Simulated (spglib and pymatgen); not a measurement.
# Er$_{2}$Al$_{17}$ in P6₃/mmc

```cif
data_Al34Er4
_chemical_formula_sum 'Er4 Al34'
_space_group_name_H-M_alt 'P63/mmc'
_space_group_IT_number 194
_space_group_name_Hall '-P 6c 2c'
_cell_length_a 9.43256
_cell_length_b 9.43256
_cell_length_c 8.83844
_cell_angle_alpha 90.000
_cell_angle_beta 90.000
_cell_angle_gamma 120.000
loop_
_atom_site_label
_atom_site_type_symbol
_atom_site_symmetry_multiplicity
_atom_site_Wyckoff_symbol
_atom_site_fract_x
_atom_site_fract_y
_atom_site_fract_z
_atom_site_occupancy
Er1 Er 2 b 0.00000 0.00000 0.25000 1
Er2 Er 2 d 0.66667 0.33333 0.25000 1
Al1 Al 4 f 0.33333 0.66667 0.10134 1
Al2 Al 6 g 0.50000 0.50000 0.50000 1
Al3 Al 12 j 0.03228 0.36075 0.25000 1
Al4 Al 12 k 0.32634 0.16317 0.02244 1
```

Problem. Do the factor-group analysis of the Γ-point phonons.

Solution. Point group 6/mmm, 38 atoms in the primitive cell, 114 modes. Γ = 5A1g + 3A2g + 6B1g + 2B2g + 6E1g + 10E2g + 3A1u + 8A2u + 4B1u + 7B2u + 13E1u + 9E2u. Acoustic: A2u + E1u. IR active: 7A2u + 12E1u. Raman active: 5A1g + 6E1g + 10E2g. Silent: 3A2g + 6B1g + 2B2g + 3A1u + 4B1u + 7B2u + 9E2u. (Labels as in phonopy's character tables, standard setting.)

Structure: Materials Project mp-1201145, relaxed with DFT. By spglib and pymatgen, symprec 0.01 Å.
